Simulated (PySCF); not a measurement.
Gas-phase reaction: 3 SiHCl + SiH2Cl = 2 SiCl2 + Si2H5

Computed with PySCF (xtb for GFN2) and rigid-rotor harmonic-oscillator thermochemistry at 1 bar. † marks an energy on the PBE0/def2-TZVP geometry and frequencies; other levels use their own. 6-31G* has spherical d functions here. Open shells (unrestricted): SiH2Cl (multiplicity 2), Si2H5 (multiplicity 2); the rest are closed-shell singlets. GFN2 has no spin-polarisation term. B3LYP is the form with VWN-RPA correlation. SiHCl, SiH2Cl, Si2H5: computed as isolated molecules; such fragments, hydroxides, amides, oligomers or adducts are transient or little studied in the gas. The harmonic model lacks anharmonicity and excited electronic states, which grow with temperature; levels with a mode under 35 cm⁻¹ are left out. Internal rotation in Si2H5 is treated as a harmonic vibration of one conformer, which makes the entropy rough.

ΔH° and ΔS° at 298 K: B3LYP/6-31G* -295 kJ, -160 J/K; GFN2-xTB -198 kJ, -157 J/K; M06-2X/def2-TZVP† -301 kJ, -160 J/K; PBE/def2-TZVP† -322 kJ, -160 J/K; ωB97M-V/def2-TZVP† -305 kJ, -160 J/K; ωB97X-V/def2-TZVP† -317 kJ, -160 J/K.

### Question
With the heat capacities included, give log10 K (1 bar) at 500, 600, 1200, 1400, 1600 K from B3LYP/6-31G*, GFN2-xTB, M06-2X/def2-TZVP†, PBE/def2-TZVP†, ωB97M-V/def2-TZVP†, ωB97X-V/def2-TZVP†.

### Answer
```json
[
 {"T (K)": "500", "B3LYP/6-31G*": "22.5", "GFN2-xTB": "12.6", "M06-2X/def2-TZVP†": "23.1", "PBE/def2-TZVP†": "25.3", "ωB97M-V/def2-TZVP†": "23.5", "ωB97X-V/def2-TZVP†": "24.8"},
 {"T (K)": "600", "B3LYP/6-31G*": "17.4", "GFN2-xTB": "9.2", "M06-2X/def2-TZVP†": "17.9", "PBE/def2-TZVP†": "19.7", "ωB97M-V/def2-TZVP†": "18.2", "ωB97X-V/def2-TZVP†": "19.3"},
 {"T (K)": "1200", "B3LYP/6-31G*": "4.8", "GFN2-xTB": "0.8", "M06-2X/def2-TZVP†": "5.1", "PBE/def2-TZVP†": "6.0", "ωB97M-V/def2-TZVP†": "5.3", "ωB97X-V/def2-TZVP†": "5.8"},
 {"T (K)": "1400", "B3LYP/6-31G*": "3.1", "GFN2-xTB": "-0.3", "M06-2X/def2-TZVP†": "3.3", "PBE/def2-TZVP†": "4.1", "ωB97M-V/def2-TZVP†": "3.5", "ωB97X-V/def2-TZVP†": "3.9"},
 {"T (K)": "1600", "B3LYP/6-31G*": "1.8", "GFN2-xTB": "-1.2", "M06-2X/def2-TZVP†": "2.0", "PBE/def2-TZVP†": "2.7", "ωB97M-V/def2-TZVP†": "2.1", "ωB97X-V/def2-TZVP†": "2.5"}
]
```
